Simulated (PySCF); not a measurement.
Gas-phase reaction: In(CH₃)₃ + C → InH₃ + 2 C₂H₃ (vinyl)

Computed with PySCF and rigid-rotor harmonic-oscillator thermochemistry at 1 bar. † marks an energy on the PBE0/def2-TZVP geometry and frequencies. Open shells (unrestricted): C (multiplicity 3), C₂H₃ (vinyl) (multiplicity 2); the rest are closed-shell singlets. Spin-orbit splitting is ignored; it lowers the true energy and changes the entropy of C. In: scalar-relativistic def2 core potential, no spin-orbit coupling. InH₃: computed as isolated molecules; such fragments, hydroxides, amides, oligomers or adducts are transient or little studied in the gas.

```tsv
level	ΔH°(298 K), kJ
M06-2X/def2-TZVP†	7
PBE/def2-TZVP†	-53
PBE0/def2-SVP†	___
LDA/def2-TZVP†	___
ωB97M-V/def2-TZVP†	-3
```

Task: Complete the blanks.

Result: 
- PBE0/def2-SVP†, ΔH°(298 K), kJ: -35
- LDA/def2-TZVP†, ΔH°(298 K), kJ: -44
